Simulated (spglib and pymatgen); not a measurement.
Total pair distribution g(r) of the ideal crystal, all pairs weighted alike, broadened by a Gaussian of σ = 0.08 Å:

```csv
r (Å),g(r)
2.0,0.00
2.1,0.05
2.2,0.46
2.3,1.34
2.4,1.35
2.5,1.13
2.6,0.72
2.7,0.69
2.8,2.01
2.9,2.72
3.0,2.70
3.1,2.12
3.2,1.04
3.3,0.44
3.4,0.28
3.5,0.42
3.6,0.56
3.7,0.74
3.8,1.02
3.9,1.49
4.0,2.42
4.1,1.16
4.2,0.46
4.3,0.43
4.4,0.25
4.5,0.45
4.6,1.23
4.7,1.39
4.8,0.70
4.9,0.59
5.0,1.25
5.1,1.41
5.2,0.81
5.3,0.88
5.4,0.78
5.5,0.45
5.6,1.31
5.7,1.56
5.8,1.13
5.9,0.80
6.0,0.55
```

Which structure gives this pair distribution?
(A) Lu2Ga3Ni14, P6₃/mmc (No. 194), a = b = 8.2994 Å, c = 8.1146 Å, α = β = 90.00°, γ = 120.00°
(B) Lu2NiGe6, Amm2 (No. 38), a = 4.0024 Å, b = 3.9827 Å, c = 21.1499 Å, α = β = γ = 90.00°
(C) GaNi4Ge3, Cm (No. 8), a = 11.6289 Å, b = 3.8194 Å, c = 4.8896 Å, α = γ = 90.00°, β = 100.53°
(D) GaNi6Ge, P4/mmm (No. 123), a = b = 3.5339 Å, c = 7.0706 Å, α = β = γ = 90.00°

B, Lu2NiGe6, Amm2 (No. 38), a = 4.0024 Å, b = 3.9827 Å, c = 21.1499 Å, α = β = γ = 90.00°

Other candidates: GaNi4Ge3, DFT-relaxed, Materials Project mp-1224925; GaNi6Ge, DFT-relaxed, Materials Project mp-1224860; Lu2Ga3Ni14, DFT-relaxed, Materials Project mp-1200461.

Structure: Materials Project mp-1206450, relaxed with DFT. Analysis: spglib and pymatgen, 0.01 Å.
